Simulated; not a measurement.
# G0W0 on several functionals: Ta2O5 (Pmmm)

How much of the starting functional survives in the G0W0 gap of Ta2O5 (Pmmm)?

Program: an electronic-structure code. Level of theory: G0W0 on several functionals, plane waves, PAW. Results are calculated unless marked as measured.

## 1. Set-up

Symmetry: Pmmm, No. 47, orthorhombic system. The conventional cell has a = 3.677 Å, b = 3.897 Å, c = 6.217 Å, α = 90.00°, β = 90.00°, γ = 90.00°. Nearest to Ta lie 6 O at 1.95 to 2.15 Å. Nearest to Ta lie 6 O at 1.84 to 2.00 Å. Nearest to O lie 3 Ta at 2.00 to 2.15 Å. Nearest to O lie 2 Ta at 1.95 Å. Nearest to O lie 2 Ta at 1.84 Å. O has 2 Ta at 1.95 Å nearest. Farther neighbours and most contacts between anions are not listed.

Geometry: measured cell, ions relaxed with LDA. The runs that relaxed it are not among those shown. Spin-orbit coupling is left out unless a step names it. The default PAW set here is soft_2. Its files were made with PBE.

## 2. G0W0 on LDA

G0W0 replaces the xc potential by the self-energy, built once from these orbitals. Only a window of levels is corrected, while the sums run over the empty bands that the input names.

This step: G0W0 on LDA, plane waves, PAW.

Contents of input.yaml:

```yaml
crystal:
  lattice:
    - [3.677, 0.0, 0.0]
    - [0.0, 3.897, 0.0]
    - [0.0, 0.0, 6.217]
  atoms:
    - { symbol: Ta, position: [0.5, 0.0, 0.5] }
    - { symbol: Ta, position: [0.0, 0.0, 0.0] }
    - { symbol: O, position: [0.0, 0.0, 0.3219194705] }
    - { symbol: O, position: [0.0, 0.0, 0.6780805295] }
    - { symbol: O, position: [0.5, 0.5, 0.5] }
    - { symbol: O, position: [0.5, 0.0, 0.0] }
    - { symbol: O, position: [0.0, 0.5, 0.0] }
kpoints:
  mp_grid: { grid: [4, 4, 4] }
hamiltonian:
  xc: lda
scf:
  occupations: { method: fixed }
gw:
  n_empty_bands: 705
  ecut_chi: 230.0
  qp_bands: [v2, c2]
  qp_kpoints: band_edges
  screening: { model: contour_deformation }
```

The run is started by

```
$ dft run input.yaml --threads 3 --pin off --max-ram 92160MiB --backend cuda --events-out ev --progress --plain --runs-dir out --devices 1 --max-vram 13GiB  # rebuilt from the run's record
```

Numbers of over 12 decimals in the logs are rounded to 6 here.

What it wrote:

```text
GPUs: using 1 of 1 available (devices: 1).
Engine: dft, x86_64-unknown-linux-gnu
Pseudopotentials: kind: paw
Pseudopotential: Ta, paw, valence charge 13, recommended cutoff 420 eV (normal), Ta.paw
Pseudopotential: O, paw, valence charge 6, recommended cutoff 420 eV (normal), O.paw
Functional definition: SPW92
  exchange = slater_x
  correlation = pw_c
device memory: the entry about to start is reckoned to put 1.2 GiB on a device that reports 43.3 GiB free (of which the cap on the GPU budget leaves the run 13.0 GiB)
GPU FFT provider: cuFFT
GPU libraries: cuBLAS 13.8.2, cuFFT 12.4.0, cuSOLVER 12.3.4
Crystal: 7 atoms, lattice volume = 89.085 Å³
Basis set: ecut = 420 eV, 1749 PW (Γ)
Bands: 35, of which v1, the nominal top of the filled ones, is band 28 counted from 1 (27 counted from 0)
Symmetry: 8 space group operations
Space group: Pmmm (ITA 47), of the structure as read, at distance tolerance 4.5e-5 Å
k-points: 27 of 64
Non-local potential: Ta, projectors of the file, l = 0: 3, l = 1: 2, l = 2: 2, l = 3: 1
Non-local potential: O, projectors of the file, l = 0: 2, l = 1: 2, l = 2: 1
PAW form: soft (Blöchl's): semilocal exchange-correlation on the pseudo side does not see the compensation charge
PAW frozen core: Ta, regenerated for the run's functional, and the local potential with it (the file was generated under x = pbe(κ = 0.804, μ = 0.219515), c = pbe(β = 0.066725))
PAW frozen core: O, regenerated for the run's functional, and the local potential with it (the file was generated under x = pbe(κ = 0.804, μ = 0.219515), c = pbe(β = 0.066725))
PAW one-centre angular grid: Ta, 590 points (default); XC on 64 Gauss nodes
PAW one-centre angular grid: O, 110 points (default); XC on 64 Gauss nodes
Initial density: superposition of atomic densities (neutral atoms: chi_scale 0, normalization atom), corrected by the library's trained network
Initial wavefunctions: pseudopotential atomic-orbital guess
GPU buffer pool allocated for 30375 grid points (all kernels)
GPU transforms: local potential and band sums: pruned to the plane-wave sphere, on 25×27×45
Functional: x = slater, c = lda
SCF iter   1: F=—  HF=-22146.610057 eV  |F-HF|=—  |Δ(HF+E_count)|=         —  Δρ=1.72e-2  dr2=2.23e-1  ethr=1.77e-3  ⟨swp⟩=4.6  Hψ=3577  notcnv=0  defer=122
preconditioner: auto → Resta (q_TF=auto, 2.525 Å⁻¹)  ε∞=6.5  [insulator: Δε(μ)=0.160 eV  Ē_g=10.563 eV  n_scr=20 (ndim 8)  ℏωp=24.9 eV  f_vac=0.093  ε∞_Penn≈6.5]
SCF iter   2: F=—  HF=-22146.561927 eV  |F-HF|=—  |Δ(HF+E_count)|=   4.81e-2  Δρ=5.91e-3  dr2=2.54e-2  ethr=3.98e-4  ⟨swp⟩=2.0  Hψ=1678  notcnv=0  defer=103
SCF iter   3: F=—  HF=-22146.556999 eV  |F-HF|=—  |Δ(HF+E_count)|=   4.93e-3  Δρ=2.91e-3  dr2=6.82e-3  ethr=4.54e-5  ⟨swp⟩=2.0  Hψ=1400  notcnv=0  defer=132
SCF iter   4: F=—  HF=-22146.555347 eV  |F-HF|=—  |Δ(HF+E_count)|=   1.65e-3  Δρ=1.29e-3  dr2=1.40e-3  ethr=1.22e-5  ⟨swp⟩=2.2  Hψ=1313  notcnv=0  defer=135
SCF iter   5: F=—  HF=-22146.555044 eV  |F-HF|=—  |Δ(HF+E_count)|=   3.03e-4  Δρ=3.01e-4  dr2=1.21e-4  ethr=2.49e-6  ⟨swp⟩=2.0  Hψ=1449  notcnv=0  defer=129
SCF iter   6: F=—  HF=-22146.555038 eV  |F-HF|=—  |Δ(HF+E_count)|=   6.43e-6  Δρ=1.25e-4  dr2=1.72e-5  ethr=2.16e-7  ⟨swp⟩=2.2  Hψ=1351  notcnv=0  defer=38
SCF iter   7: F=—  HF=-22146.555039 eV  |F-HF|=—  |Δ(HF+E_count)|=   5.28e-7  Δρ=9.32e-5  dr2=6.81e-6  ethr=3.07e-8  ⟨swp⟩=2.0  Hψ=1458  notcnv=0  defer=28
SCF iter   8: F=—  HF=-22146.555037 eV  |F-HF|=—  |Δ(HF+E_count)|=   1.04e-6  Δρ=1.43e-5  dr2=1.42e-7  ethr=1.22e-8  ⟨swp⟩=2.0  Hψ=1396  notcnv=0  defer=28
SCF iter   9: F=-22146.555038 eV  HF=-22146.555038 eV  |F-HF|=4.39e-9  |Δ(HF+E_count)|=   4.96e-8  Δρ=4.01e-6  dr2=1.42e-8  ethr=1.79e-10  ⟨swp⟩=8.3  Hψ=2511  notcnv=0
SCF 1 converged in 9 iterations: F = -22146.555038 eV  dr2 = 1.42e-8
  greatest PAW one-centre occupation: 1.000 electrons in one spin orbital (limit 2), on the Ta atom at site 1 (counted from 0), in its partial waves of l = 0
device memory: the entry about to start is reckoned to put 1.2 GiB (of the 1.3 GiB reckoned in all, the device holds 0.1 GiB already) on a device that reports 43.1 GiB free (of which the cap on the GPU budget leaves the run 12.9 GiB)
NSCF: frozen V_eff on 27 k-points, pencils in batches of 32, up to order 140
the band table was solved once the SCF had ended and its energy, with any forces and stress, was formed, with the checks that follow a solve (3784 applications of the Hamiltonian). They found nothing against the state; the energy, forces and stress were not computed again (output.eigenvalues in the input reference)
device memory: the entry about to start is reckoned to put 5.0 GiB on a device that reports 37.7 GiB free (of which the cap on the GPU budget leaves the run 13.0 GiB)
NSCF: frozen V_eff on 27 k-points
G₀W₀ screening: q 1/27
[... further progress lines ...]
SCF converged after 9 iterations
Free energy (F): -22146.555038 eV
Harris-Foulkes:  -22146.555038 eV  (|F-HF|=4.39e-9)
Internal energy: -22146.555038 eV  (E = F + TS)
E sigma→0 (E₀):  -22146.555038 eV
Fermi energy:    8.816077 eV
--- Per-component energies (eV) ---
  E_band       = -493.184248
  E_kinetic    = 1595.202813
  E_local      = -3745.407895  (includes V_loc(G=0)·N_el)
  E_nonlocal   = 289.349700
  E_hartree    = 1328.170036
  E_xc         = -791.348928
  E_vxc        = -867.988070  (∫ρ·V_xc dr)
  E_paw        = -17034.088296  (= ΣΔE_a)
  E_vpaw       = -420.696819  (= ΣTr[D̂ρ^β])
  E_aug_tail   = 0.012849  (compensation charges beyond the density's cutoff)
  E_ewald      = -3789.447729
  E_core_change = 1.002413  (= ΣΔE_core)
  E_smearing   = -0.000000  (= −TS)
  E_closure    = 0.000000  (closes the sum)
  Σ components = -22146.555038   (vs F -22146.555038, Δ=0.00e0)
--- Band table (eV; the first three rows and the last of 27) ---
  k-point 0: bands = [... 24 lower, 7.2841, 7.9613, 7.9695, 8.1618, 9.1162, 9.5619, 9.9793, 10.8861, ... 3 higher]
  k-point 1: bands = [... 24 lower, 6.8048, 7.6283, 7.9559, 8.1597, 9.5713, 9.5737, 10.1242, 11.0397, ... 3 higher]
  k-point 2: bands = [... 24 lower, 6.7527, 7.5162, 7.9435, 8.1572, 9.5808, 10.0312, 10.2947, 11.0244, ... 3 higher]
  k-point 26: bands = [... 24 lower, 5.6212, 6.3284, 7.9205, 8.8161, 9.6628, 12.0827, 12.1968, 13.0205, ... 3 higher]
--- G₀W₀: contour deformation, 9 samples at zero and on the imaginary axis and 1 off it, 64 q-points, 705 empty bands' worth ---
  eigenvalues of the whole cell's RPA ε∞ on this k-mesh (on a slab, of 1 + 4πα/V) = 5.8457, 7.1510, 10.9567; static W/v taken at q = 0 is 0.112882
  bands read: the sum over 733 bands ends inside a degenerate multiplet in 1 slot, whose members it reads at an even weight; the widest, k=19: bands 733 to 734 (counted from 1) at 1/2 each
  gw.qp_kpoints: band_edges: 14 of 27 stored k-points solved, in 1 pass; an edge of the gap read off the rows below is read off those points alone
    valence top: of the k-points left out ik 17 came nearest to being solved in a further pass, in band 28 (counted from 1, as in the quasiparticle table): it holds the edge there only if its correction is more favourable than any solved in that band by at least 0.530 eV; those differ by 0.171 eV
    conduction bottom: of the k-points left out ik 1 came nearest to being solved in a further pass, in band 30 (counted from 1, as in the quasiparticle table): it holds the edge there only if its correction is more favourable than any solved in that band by at least 0.556 eV; those differ by 0.214 eV
    ik  band        ε_KS         Σx   Σc(E_QP)       V_xc       Z   E_QP_lin       E_QP  E_QP is
     0    27      7.9695   -27.8283     4.4316   -22.7919  0.7062     7.3704     7.3646  root
     0    28      8.1618   -26.2195     4.6005   -21.1114  0.6760     7.6567     7.6543  root
     0    29      9.1162   -11.2234    -5.4483   -17.4253  0.7356     9.8635     9.8699  root
     0    30      9.5619   -13.4104    -5.0869   -19.2982  0.7467    10.3531    10.3628  root
     3    27      7.5091   -26.6685     4.2778   -21.9255  0.6985     7.0611     7.0439  root
     3    28      7.8433   -25.5756     4.2168   -20.9138  0.6861     7.4166     7.3983  root
     3    29      9.2595   -11.2503    -5.5469   -17.5561  0.7310    10.0125    10.0184  root
     3    30     10.9146   -13.3628    -5.3242   -19.6286  0.7572    11.8416    11.8561  root
     6    27      7.5755   -27.2572     4.2204   -22.5696  0.7082     7.1263     7.1083  root
     6    28      8.0349   -25.8574     4.4388   -20.9818  0.6842     7.6133     7.5982  root
     6    29      9.3579   -11.2649    -5.6733   -17.7090  0.7221    10.1174    10.1286  root
     6    30     10.9436   -13.3950    -5.3463   -19.6873  0.7559    11.8738    11.8897  root
     9    27      7.6727   -27.7263     4.3973   -22.7124  0.7035     7.0556     7.0561  root
     9    28      7.8814   -25.4479     4.1885   -20.7918  0.6870     7.4292     7.4137  root
     9    29      9.4499   -12.6483    -5.5002   -18.8949  0.7173    10.1925    10.1964  root
     9    30      9.5401   -13.6665    -4.9211   -19.3200  0.7319    10.2642    10.2725  root
    12    27      7.8805   -25.3705     4.2706   -20.6507  0.6801     7.4504     7.4313  root
    12    28      8.0655   -25.6487     4.6390   -20.4997  0.6602     7.5908     7.5553  root
    12    29      9.4874   -12.4406    -5.6236   -18.8216  0.7173    10.2417    10.2447  root
    12    30     10.9931   -14.6708    -5.1696   -20.5788  0.7048    11.7277    11.7315  root
    15    27      7.9984   -25.7378     4.4352   -20.8586  0.6828     7.5691     7.5544  root
    15    28      8.2312   -25.9195     4.5947   -20.8374  0.6683     7.7549     7.7439  root
    15    29      9.5415   -12.4114    -5.7310   -18.9084  0.7143    10.3047    10.3076  root
    15    30     12.3593   -15.3116    -5.9119   -21.9784  0.6772    13.1175    13.1141  root
[...]
25    27      7.9415   -25.8323     4.4519   -20.9456  0.6817     7.5194     7.5067  root
    25    28      8.8158   -26.4073     4.5631   -21.3625  0.6851     8.3437     8.3340  root
    25    29      9.3902   -12.4993    -5.8668   -19.1575  0.7151    10.1784    10.1815  root
    25    30     12.1591   -16.0309    -5.3366   -22.2131  0.7254    12.9996    13.0048  root
    26    27      7.9205   -25.9682     4.4685   -21.0710  0.6823     7.5069     7.4918  root
    26    28      8.8161   -26.4103     4.5651   -21.3636  0.6850     8.3441     8.3345  root
    26    29      9.6628   -12.7534    -6.0417   -19.5838  0.7048    10.4508    10.4516  root
    26    30     12.0827   -15.9594    -5.4130   -22.2285  0.7256    12.9307    12.9386  root
```

The job ended after 1.8 min (1 × NVIDIA H100 80GB HBM3 (shared by 6 runs) with 3 threads of AMD EPYC 7R13 (Zen 3), shared host; peak memory 4 GiB).

The column dr2 measures how far the density is from self-consistency, as an energy; F and HF (Harris–Foulkes) agree once it is small.

Numbers from this step:

| Property | Result |
| --- | --- |
| bands summed | 733 |
| RPA ε∞ on this mesh (eigenvalues) | 5.846, 7.151, 10.96 |
| plane waves in the screening matrix | 699 |
| q-points in the mesh | 64 |
| G0W0 gap on the mesh | 1.416 eV |
| k of the valence top | -0.5, -0.5, -0.5 |
| k of the conduction bottom | -0.5, 0, 0 |
| starting gap on the mesh | 0.2004 eV |
| Z at the valence top | 0.6850 |
| Z at the conduction bottom | 0.7432 |
| least direct G0W0 gap on the computed points | 1.571 eV |

The gap on the mesh goes from 0.20 eV to 1.42 eV, a correction of +1.22 eV. Between the two edge states, bare exchange in place of the xc potential would open the gap by 10.73 eV, and correlation takes back 9.51 eV.

(Part 1 of 2 ends here.)

[Paths, hosts, dates, memory and timing lines, banners, echoed tables and standing remarks are left out of the program output.]

[Logs are printed without paths, hosts, clocks, repeated set-up lines and the standing remarks that a program may print on its own settings, such as how far it seeks lower states.]

[Runs of the session that timed out or met a known fault of the program may be left out.]

[Cells called generated may have been cut or substituted from an entry of the Crystallography Open Database or the Materials Project.]

[Hosts, paths, dates, database ids (printed as entryN), source tags and the programs' standing remarks are cut or masked in the printed files.]
